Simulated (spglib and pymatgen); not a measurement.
**La4B4I5: a form to analyse**

The cell below is in an arbitrary setting: basis, origin, orientation and order of atoms are not standard.

```
La4B4I5
1.0
   -3.02537     0.00000     9.97775
    6.72322    -2.18194     9.97775
   22.52254     0.00000    -9.97775
B I La
4 5 4
Cartesian
 10.65615  -0.00988   1.28454
  7.63078  -1.61981  11.26229
 20.65246  -0.81485   0.35950
 20.15656  -0.81485   2.20977
  5.05254  -0.81485   8.11510
 14.46263  -0.81485  -0.17850
 21.97536  -0.81485  -3.68708
  6.84899  -0.81485   2.75945
 13.24150  -0.81485   4.42882
  0.30013  -0.81485  11.92750
  8.26030  -0.81485   8.78681
 17.98611  -0.81485   0.62351
 10.02958  -0.81485   3.76121
```

### Question
Reduce this cell to its standard setting and name the space group.

### Answer
Monoclinic, point group m, Pearson symbol mS26; the primitive cell holds 13 atoms. Sites, in one of the equivalent choices of origin:

Space group Cm (No. 8); a = 19.4972 Å, b = 4.3639 Å, c = 10.4263 Å, α = 90.00°, β = 106.87°, γ = 90.00°

```tsv
atom	site	symmetry	x	y	z
La	2a	m	0.0072	0.5000	0.2487
La	2a	m	0.4946	0.0000	0.7524
La	2a	m	0.1352	0.0000	0.0672
La	2a	m	0.3665	0.5000	0.9343
B	4b	1	0.0008	0.3155	0.0005
B	2a	m	0.4991	0.5000	0.9078
B	2a	m	0.0025	0.0000	0.0932
I	2a	m	0.1823	0.5000	0.3156
I	2a	m	0.3196	0.0000	0.6851
I	2a	m	0.3285	0.0000	0.1483
I	2a	m	0.1733	0.5000	0.8539
I	2a	m	0.0040	0.0000	0.5022
```

Structure: Materials Project mp-1223076, relaxed with DFT. Worked out with spglib and pymatgen to 0.01 Å.
